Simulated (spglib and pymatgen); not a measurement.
**Tb₁₂(ReC₃)₅: a form to analyse**

```cif
data_C15Re5Tb12
_chemical_formula_sum 'Tb12 Re5 C15'
_space_group_name_H-M_alt 'P-62m'
_space_group_IT_number 189
_space_group_name_Hall 'P -6 -2'
_cell_length_a 10.77252
_cell_length_b 10.77252
_cell_length_c 5.13666
_cell_angle_alpha 90.000
_cell_angle_beta 90.000
_cell_angle_gamma 120.000
loop_
_atom_site_label
_atom_site_type_symbol
_atom_site_symmetry_multiplicity
_atom_site_Wyckoff_symbol
_atom_site_fract_x
_atom_site_fract_y
_atom_site_fract_z
_atom_site_occupancy
Tb1 Tb 6 j 0.18600 0.45600 0.00000 1
Tb2 Tb 3 g 0.42560 0.42560 0.50000 1
Tb3 Tb 3 g 0.79510 0.79510 0.50000 1
Re1 Re 3 f 0.15170 0.15170 0.00000 1
Re2 Re 2 d 0.33333 0.66667 0.50000 1
C1 C 6 k 0.19070 0.46830 0.50000 1
C2 C 3 f 0.33290 0.33290 0.00000 1
C3 C 3 f 0.00000 0.54160 0.00000 1
C4 C 3 f 0.00000 0.21460 0.00000 1
```

### Question
List the strongest reflections for Fe Kα radiation (λ = 1.93735 Å).

### Answer
Simulated powder pattern, Fe Kα, λ = 1.93735 Å (kinematic, ideal powder, no thermal factors, no anomalous dispersion; the 30 strongest lines at most, above 1 %, up to 2θ = 90°):

| 2θ (°) | d (Å) | I/Imax (%) | hkl |
|---|---|---|---|
| 20.72 | 5.386 | 6.6 | (1 1 -2 0) |
| 24.86 | 4.500 | 7.7 | (1 0 -1 1) |
| 38.93 | 2.907 | 100 | (2 1 -3 1) |
| 42.16 | 2.693 | 4.5 | (2 2 -4 0) |
| 42.71 | 2.660 | 23 | (3 0 -3 1) |
| 43.97 | 2.587 | 40 | (3 1 -4 0) |
| 44.32 | 2.568 | 37 | (0002) |
| 47.92 | 2.385 | 15 | (2 2 -4 1) |
| 49.57 | 2.311 | 7.8 | (3 1 -4 1) |
| 53.82 | 2.140 | 2.8 | (3 2 -5 0) |
| 56.83 | 2.036 | 5.9 | (4 1 -5 0) |
| 58.72 | 1.976 | 2.9 | (3 2 -5 1) |
| 61.57 | 1.893 | 7.7 | (4 1 -5 1) |
| 62.55 | 1.866 | 4.1 | (5 0 -5 0) |
| 64.20 | 1.823 | 28 | (3 1 -4 2) |
| 65.30 | 1.795 | 5.1 | (3 3 -6 0) |
| 66.66 | 1.763 | 3.6 | (4 2 -6 0) |
| 71.03 | 1.668 | 5.4 | (4 2 -6 1) |
| 74.77 | 1.595 | 5.6 | (4 1 -5 2) |
| 74.90 | 1.593 | 5.8 | (5 1 -6 1) |
| 77.94 | 1.540 | 15 | (2 1 -3 3) |
| 78.33 | 1.534 | 2.9 | (4 3 -7 0) |
| 79.84 | 1.510 | 4.2 | (5 0 -5 2) |
| 80.46 | 1.500 | 4.2 | (3 0 -3 3) |
| 80.85 | 1.494 | 3.6 | (5 2 -7 0) |
| 82.34 | 1.472 | 5.6 | (3 3 -6 2) |
| 82.47 | 1.470 | 5.5 | (4 3 -7 1) |
| 83.58 | 1.454 | 4.1 | (4 2 -6 2) |
| 84.20 | 1.445 | 3.5 | (2 2 -4 3) |
| 89.90 | 1.371 | 9.1 | (6 1 -7 1) |

Structure: Materials Project mp-1204651, relaxed with DFT. Analysis: spglib and pymatgen, 0.01 Å.
